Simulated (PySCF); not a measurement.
Tellurophene, C4H4Te, SMILES c1cc[te]c1 (B3LYP/def2-SVP optimised geometry):

```
9

C      1.006     0.029     0.000
C      0.067     1.122     0.000
C     -1.263     0.822     0.000
Te    -1.576    -1.241     0.000
C      0.510    -1.241     0.000
H      2.084     0.217     0.000
H      0.414     2.160     0.000
H     -2.084     1.539     0.000
H      1.097    -2.160     0.000
```

Method: B3LYP/def2-TZVP, def2 effective core potentials past Kr (PySCF).

**Question.** What are the frontier orbital energies and the dipole moment?

**Answer.** HOMO-2 -8.51 eV, HOMO-1 -6.58 eV, HOMO -6.20 eV, LUMO -1.08 eV, LUMO+1 -1.04 eV; dipole moment 0.05 D.

On the same geometry PBE/def2-TZVP, def2 effective core potentials past Kr (PySCF) gives HOMO-2 -7.57 eV, HOMO-1 -5.79 eV, HOMO -5.49 eV, LUMO -1.68 eV, LUMO+1 -1.66 eV; dipole moment 0.02 D.
